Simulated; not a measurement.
**NbP structure problem**

This cell was written in a non-standard basis with a shifted origin.

```
NbP
1.0
    0.00000     0.00000    -6.67988
    1.64332    -2.84631     6.67988
   -3.28664     0.00000     6.67988
Nb P
2 2
Direct
  0.82734   0.21644   0.68195
  0.32734   0.21644   0.68195
  0.07734   0.54977   0.34862
  0.57734   0.88311   0.01529
```

Question: Determine the space group and list the independent atoms.

Answer: Hexagonal, point group 6/mmm, Pearson symbol hP4, NiAs type structure; the primitive cell holds 4 atoms. Sites, in one of the equivalent choices of origin:

Space group P6₃/mmc (No. 194); a = b = 3.2866 Å, c = 6.6799 Å, α = β = 90.00°, γ = 120.00°

```tsv
atom	site	symmetry	x	y	z
Nb	2a	-3m.	0.0000	0.0000	0.0000
P	2c	-6m2	0.3333	0.6667	0.2500
```

Relaxed structure: HSE06, not spin-polarised, no dispersion term. These elements were put into this structure type; it need not be a real phase. (spglib and pymatgen; tolerance 0.01 Å.)
